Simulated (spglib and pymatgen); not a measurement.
# Li$_{2}$Ca: a form to analyse

Input:

```
CELL_PARAMETERS angstrom
      0.00000     4.39508     4.39508
      4.39508     0.00000     4.39508
      4.39508     4.39508     0.00000
ATOMIC_POSITIONS crystal
  Li 0.62500 0.62500 0.12500
  Li 0.62500 0.12500 0.62500
  Li 0.62500 0.62500 0.62500
  Li 0.12500 0.62500 0.62500
  Ca 0.25000 0.25000 0.25000
  Ca 0.00000 0.00000 0.00000
```

Problem. Find the space group, the conventional cell and the occupied Wyckoff positions.

Solution. Cubic, point group m-3m, Pearson symbol cF24, cubic Laves (MgCu2 type) structure; the primitive cell holds 6 atoms. Sites, in one of the equivalent choices of origin:

Space group Fd-3m, origin choice 1 (No. 227); a = b = c = 8.7902 Å, α = β = γ = 90.00°

| atom | site | symmetry | x | y | z |
|---|---|---|---|---|---|
| Li | 16c | .-3m | 0.1250 | 0.1250 | 0.1250 |
| Ca | 8b | -43m | 0.5000 | 0.5000 | 0.5000 |

Structure: Materials Project mp-11644, relaxed with DFT. By spglib and pymatgen, symprec 0.01 Å.
